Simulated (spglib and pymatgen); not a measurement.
# Yb3O4 in Pnma

```cif
data_O16Yb12
_chemical_formula_sum 'Yb12 O16'
_space_group_name_H-M_alt 'Pnma'
_space_group_IT_number 62
_space_group_name_Hall '-P 2ac 2n'
_cell_length_a 8.99615
_cell_length_b 3.40786
_cell_length_c 11.82841
_cell_angle_alpha 90.000
_cell_angle_beta 90.000
_cell_angle_gamma 90.000
loop_
_space_group_symop_operation_xyz
  'x, y, z'
  '-x, -y, -z'
  '-x+1/2, -y, z+1/2'
  'x+1/2, y, -z+1/2'
  'x+1/2, -y+1/2, -z+1/2'
  '-x+1/2, y+1/2, z+1/2'
  '-x, y+1/2, -z'
  'x, -y+1/2, z'
loop_
_atom_site_label
_atom_site_type_symbol
_atom_site_symmetry_multiplicity
_atom_site_Wyckoff_symbol
_atom_site_fract_x
_atom_site_fract_y
_atom_site_fract_z
_atom_site_occupancy
Yb1 Yb 4 c 0.24459 0.25000 0.83960 1
Yb2 Yb 4 c 0.09646 0.75000 0.10451 1
Yb3 Yb 4 c 0.42893 0.25000 0.11124 1
O1 O 4 c 0.21152 0.25000 0.20199 1
O2 O 4 c 0.16071 0.25000 0.48542 1
O3 O 4 c 0.00531 0.25000 0.71972 1
O4 O 4 c 0.41218 0.25000 0.41106 1
```

**Question.** What layers does a cut along (010) meet, and what is the surface unit cell?

**Answer.** Surface mesh 8.996 Å × 11.828 Å, angle 90.0°, area 106.41 Å². The stacking repeats (up to a lateral shift) every 3.408 Å. Layers (atoms within 0.1 Å grouped), per mesh:

| layer | height (Å) | atoms | gap to next (Å) |
|---|---|---|---|
| 1 | 0.00 | O8 Yb6 | 1.70 |
| 2 | 1.70 | O8 Yb6 | 1.70 |

The structure is the DFT-relaxed one (GGA, GGA+U or r2SCAN) of Materials Project entry mp-1194318. By spglib and pymatgen, symprec 0.01 Å.
